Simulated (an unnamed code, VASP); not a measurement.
# Cross-check of TePdSe between VASP and the unnamed code, part 2 of 2

Wanted: the spread between two codes on one cell, functional and k mesh. Of the first pair: The structure shown is the start of the unnamed-code relaxation below; VASP solves that cell, so the two are compared at the walk's first step.

VASP 6.6.1 and the unnamed code.

So far. Step 5 (unnamed code: relaxation, PBE): This is the run of step 2 again, met here at its other cell. Step 7 (Differences): The largest component of a force difference here is 15 meV/Å. A gap on the mesh is an upper bound, since the band edges may lie between its points. Where the cell holds vacuum, a pressure given here is an average over it and none of the material.

**8. VASP: single point, PBE, pair 3**

Level of this step: PBE; plane waves and PAW (Te, Pd, Se) (VASP).

With cell and atoms fixed, the geometry can't cause a difference; cores, projectors, grids and the points listed under the comparison can.

The input, INCAR:

```
SYSTEM = TePdSe
PREC = Accurate
ENCUT = 400
EDIFF = 1E-06
NELM = 120
ISMEAR = 0
SIGMA = 0.01
LREAL = .FALSE.
ALGO = Normal
GGA = PE
NBANDS = 17
LASPH = .TRUE.
LORBIT = 11
LWAVE = .FALSE.
LCHARG = .FALSE.
ISIF = 2
LDIPOL = .TRUE.
IDIPOL = 3
DIPOL = 0.5 0.5 0.32
LVHAR = .TRUE.
GGA_COMPAT = .FALSE.
EFERMI = MIDGAP
NELMDL = -8
KPAR = 2
```

The input, POSCAR:

```
TePdSe
1.0
    3.8862153455     -0.0000000029      0.0000000000
   -1.9431076702      3.3655612152      0.0000000000
    0.0000000000      0.0000000000     29.0163566803
Te Pd Se
1 1 1
Direct
    0.6666666667      0.3333333333      0.2732081579
    0.3333333333      0.6666666667      0.3219253739
    0.0000000000      0.0000000000      0.3657651013
```

The input, KPOINTS:

```
Automatic mesh
0
Gamma
5 5 1
0 0 0
```

Potentials, in the order of the species: Te, Pd and Se (PBE family, release 64).

Launch:

```
$ mpirun -np 2 vasp_std
```

Numbers of over 12 decimals in the logs are rounded to 6 here.

The log of the run:

```text
[... set-up lines as in an earlier step ...]
 entering main loop
       N       E                     dE             d eps       ncg     rms          rms(c)
DAV:   1     0.158771617349E+03    0.15877E+03   -0.58524E+03   170   0.731E+02
DAV:   2     0.361388552879E+01   -0.15516E+03   -0.14847E+03   267   0.149E+02
DAV:   3    -0.128284661241E+02   -0.16442E+02   -0.16333E+02   208   0.617E+01
DAV:   4    -0.131021386498E+02   -0.27367E+00   -0.27324E+00   242   0.969E+00
[...]
DAV:  25    -0.124918599744E+02   -0.10436E-05   -0.32464E-08   171   0.483E-04    0.146E-04
DAV:  26    -0.124918611364E+02   -0.11620E-05   -0.18559E-08   154   0.302E-04    0.513E-05
DAV:  27    -0.124918616110E+02   -0.47459E-06   -0.80353E-09   169   0.206E-04
   1 F= -.12491862E+02 E0= -.12491862E+02  d E =0.000000E+00
```

Parts of OUTCAR (step 8):

```text
  Total        0.1011538      0.1011538     -0.0661489      0.0000000      0.0000000     -0.0000000
  in kB        0.4270372      0.4270372     -0.2792580      0.0000000      0.0000000     -0.0000000
  external PRESSURE =       0.1916055 kB  Pullay stress =       0.0000000 kB

 POSITION                                       TOTAL-FORCE (eV/Angst)
 -----------------------------------------------------------------------------------
      1.94311      1.12185      7.92751        -0.000000      0.000000      0.015308
      0.00000      2.24371      9.34110         0.000000      0.000000     -0.026447
      0.00000      0.00000     10.61317         0.000000     -0.000000      0.011139
 -----------------------------------------------------------------------------------
    total drift:                                0.000000     -0.000000     -0.000288

  FREE ENERGIE OF THE ION-ELECTRON SYSTEM (eV)
  ---------------------------------------------------
  free  energy   TOTEN  =       -12.4918616110 eV

  energy  without entropy=      -12.4918616110  energy(sigma->0) =      -12.49186161

[... 1 part as in an earlier step ...]

[... 2 further parts left out ...]
[key lines of the parts left out:]
E-fermi :  -2.7226
```

**9. The unnamed code: single point, PBE, pair 3**

The same cell, functional and mesh now go to the unnamed code, which takes its cutoff from its data sets.

The cell is taken from a series of runs on this material, whose earlier steps may have relaxed, scaled, displaced or heated it; both programs get it as it stands.

The input, input.yaml:

```yaml
crystal:
  lattice:
    - [3.8862153455, -2.9e-09, 0.0]
    - [-1.9431076702, 3.3655612152, 0.0]
    - [0.0, 0.0, 29.0163566803]
  atoms:
    - { symbol: Te, position: [0.6666666667, 0.3333333333, 0.2732081579] }
    - { symbol: Pd, position: [0.3333333333, 0.6666666667, 0.3219253739] }
    - { symbol: Se, position: [0.0, 0.0, 0.3657651013] }
  periodic: [true, true, false]
kpoints:
  mp_grid: { grid: [5, 5, 1] }
scf:
  occupations: { method: fixed }
  n_extra_bands: 16
hamiltonian:
  xc: pbe
  pseudopotentials: { kind: paw }
output:
  optics:
    e_range: [0, 15]
    de: 0.05
    sigma: 0.15
    nscf_kmesh: { grid: [7, 7, 1] }
    kdotp_interpolation: "off"
    bands: scf
```

Launch:

```
$ dft run input.yaml --threads 4 --pin off --max-ram 8192MiB --backend cpu --events-out ev --progress --plain --runs-dir out
```

The log of the run:

```text
[...]
Crystal: 3 atoms, lattice volume = 379.514 Å³
Basis set: ecut = 420 eV, 7525 PW (Γ)
Bands: 41, of which v1, the nominal top of the filled ones, is band 25 counted from 1 (24 counted from 0)
Symmetry: 6 space group operations
[...]
k-points: 5 of 25 (time reversal used)
[...]
k-point 1: bands = [... 21 lower, -7.2934, -6.0944, -5.5156, -5.2717, -4.5580, -3.3503, -0.4670 (-0.4693°), 0.2557, ... 12 higher]
  k-point 2: bands = [... 21 lower, -7.5960, -7.5516, -6.6503, -6.2948, -3.9542, -3.3700, -0.6983, 0.5435 (0.5435°), ... 12 higher]
  k-point 4: bands = [... 21 lower, -8.0507, -7.6508, -6.7737, -6.5151, -4.3656, -3.7944, 0.2194, 1.7514 (1.7514°), ... 12 higher]
  ° read free of the cell's end (the report's vacuum.weakly_bound_levels)
[key lines of the parts left out:]
SCF converged after 13 iterations
Free energy (F): -19422.510774 eV
Fermi energy:    -5.064562 eV
```

The job ended after 5.6 s (4 threads of Intel Xeon Platinum 8488C (Sapphire Rapids), shared host; peak memory 0.76 GiB).

**10. Side by side**

What differs besides the data sets and the points named for the pairs above, as far as they apply: fixed occupations in the unnamed code, narrow Gaussian smearing in VASP; the data sets hold 50 valence electrons in the unnamed code (on its default PAW (the set named soft_2) files) and 22 in VASP. Total energies have different zeros and are not compared.

Both answers:

```tsv
quantity	unnamed code	VASP	difference
gap on the k mesh (eV)	0.507	0.497	+0.010
```

A gap on the mesh is an upper bound, since the band edges may lie between its points. Where the cell holds vacuum, a pressure given here is an average over it and none of the material.

**11. Results**

```
r.m.s. force difference (single point, PBE, start cell, pair 1)           : 2.4 % of the r.m.s. force
difference in gap on the k mesh (single point, PBE, relaxed cell, pair 2) : 0.011 eV
r.m.s. force difference (single point, PBE, relaxed cell, pair 2)         : 6.8 meV/Å
difference in gap on the k mesh (single point, PBE, pair 3)               : 0.0097 eV
```

**Reading.** The r.m.s. force difference is 2.4 % of the r.m.s. force (single point, PBE, start cell, pair 1), within the 3 % picked in this series as the mark of a large difference. The data sets hold unlike numbers of valence electrons (50 in the unnamed code and 22 in VASP), so part of the differences may come from the potentials. Pairs 2 and 3 hold one cell, so they aren't independent. Such differences can come from data sets, numerical settings and the points named under the comparisons, not from the functional's error against experiment.

[Lines on the potential files, build, host, timing and source positions are cut from VASP's logs without a mark.]

[Logs are printed without paths, hosts, clocks, repeated set-up lines and the standing remarks that a program may print on its own settings, such as how far it seeks lower states.]

[Hosts, paths, dates, database ids (printed as entryN), source tags and the programs' standing remarks are cut or masked in the printed files.]

[VASP runs that did not converge can be left out without a line of their own.]
